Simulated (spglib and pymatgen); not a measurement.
## Sr(Cu₂Sn)₂: a form to analyse

```cif
data_Cu16Sn8Sr4
_chemical_formula_sum 'Sr4 Cu16 Sn8'
_space_group_name_H-M_alt 'I4/mcm'
_space_group_IT_number 140
_space_group_name_Hall '-I 4 2c'
_cell_length_a 8.20998
_cell_length_b 8.20998
_cell_length_c 7.83394
_cell_angle_alpha 90.000
_cell_angle_beta 90.000
_cell_angle_gamma 90.000
loop_
_atom_site_label
_atom_site_type_symbol
_atom_site_symmetry_multiplicity
_atom_site_Wyckoff_symbol
_atom_site_fract_x
_atom_site_fract_y
_atom_site_fract_z
_atom_site_occupancy
Sr1 Sr 4 a 0.00000 0.00000 0.25000 1
Cu1 Cu 16 l 0.36443 0.13557 0.16100 1
Sn1 Sn 8 h 0.16062 0.33938 0.00000 1
```

Question: List the strongest reflections for Fe Kα radiation (λ = 1.93735 Å).

Answer: Simulated powder pattern, Fe Kα, λ = 1.93735 Å (kinematic, ideal powder, no thermal factors, no anomalous dispersion; the 30 strongest lines at most, above 1 %, up to 2θ = 90°):

| 2θ (°) | d (Å) | I/Imax (%) | hkl |
|---|---|---|---|
| 19.21 | 5.805 | 24 | (110) |
| 27.30 | 4.105 | 2.8 | (200) |
| 33.88 | 3.325 | 12 | (211) |
| 34.71 | 3.247 | 12 | (112) |
| 38.99 | 2.903 | 8.0 | (220) |
| 39.98 | 2.834 | 24 | (202) |
| 43.81 | 2.596 | 82 | (310) |
| 52.59 | 2.187 | 2.3 | (321) |
| 54.16 | 2.128 | 100 | (213) |
| 56.32 | 2.052 | 16 | (400) |
| 59.29 | 1.958 | 1.6 | (004) |
| 60.08 | 1.935 | 14 | (330) |
| 60.26 | 1.930 | 8.1 | (411) |
| 62.93 | 1.856 | 1.9 | (114) |
| 63.69 | 1.836 | 7.4 | (420) |
| 64.39 | 1.818 | 3.0 | (402) |
| 67.88 | 1.735 | 10 | (332) |
| 68.73 | 1.716 | 10 | (323) |
| 73.26 | 1.623 | 2.4 | (224) |
| 73.97 | 1.610 | 2.1 | (510) |
| 75.44 | 1.583 | 11 | (413) |
| 76.57 | 1.564 | 3.8 | (314) |
| 80.68 | 1.496 | 1.3 | (521) |
| 81.15 | 1.489 | 5.8 | (512) |
| 83.74 | 1.451 | 9.4 | (440) |
| 84.47 | 1.441 | 2.6 | (215) |

The structure is the DFT-relaxed one (GGA, GGA+U or r2SCAN) of Materials Project entry mp-1104488. By spglib and pymatgen, symprec 0.01 Å.
